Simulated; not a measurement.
Species: C3H4O, SMILES `C=CC=O` (C–C–C–O torsion 180°) (charge 0, multiplicity 1).

### Question
Give a relaxed geometry from the program with CAM-B3LYP-D3(BJ)/def2-TZVP.

### Answer
One answer among several that fit: the end point of this relaxation, one of several conformers (outside a Z-matrix the atoms follow the SMILES, hydrogens last).
Z-matrix (Å, degrees):
```
C
C 1 1.3243
H 2 1.0814 1 122.21
H 1 1.0832 2 122.65 3 0.00
H 2 1.0842 3 116.96 1 -180.00
C 1 1.4699 4 116.58 2 180.00
O 6 1.2019 1 124.20 4 -0.01
H 6 1.1089 7 120.96 1 179.98
```
